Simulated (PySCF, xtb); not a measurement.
Bonds broken one at a time in the series Si Br-NH2. Isolated molecules, 0 K electronic values unless said otherwise. One relaxed conformer stands for each flexible species; it need not be the lowest. Strings in code marks are SMILES.

Quantity: homolytic bond dissociation enthalpy at 298 K (no spin–orbit term), in kcal/mol. Enthalpy corrections at 298 K come from GFN2-xTB frequencies (xtb).

A: N–Si bond of `N[Si](Br)(Br)Br`, giving `Br[Si](Br)Br` and `[NH2]`
B: N–Si bond of `N[Si](N)(Br)Br`, giving `N[Si](Br)Br` and `[NH2]`
C: Br–Si bond of `Br[Si](Br)(Br)Br`, giving `Br[Si](Br)Br` and `[Br]`
D: Si–Br bond of `N[Si](Br)(Br)Br`, giving `N[Si](Br)Br` and `[Br]`

Question: Order them by homolytic bond dissociation enthalpy at 298 K (no spin–orbit term) (lowest first) at the level PBE-D3(BJ)/def2-TZVP // B3LYP-D3(BJ)/def2-TZVP (PySCF).

Answer: C (88.5 kcal/mol), D (91.3 kcal/mol), A (99.8 kcal/mol), B (103.7 kcal/mol)
